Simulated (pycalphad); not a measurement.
Source of the numbers: pycalphad with the COST 507 light-alloy database (1999); pressure 1 atm. These are 1990s assessments: newer ones move some temperatures and phases. Kinetics are ignored, which matters at the lower temperatures.

## Cu-58.9Cr (at.%): equilibrium cooling sequence

```csv
T (°C),phases above,phases below
1610.4,liquid,bcc + liquid
1074 ± 3,bcc + liquid,bcc + fcc
```

Changes were sought between steps of 100 K, so a narrower field can be missed.
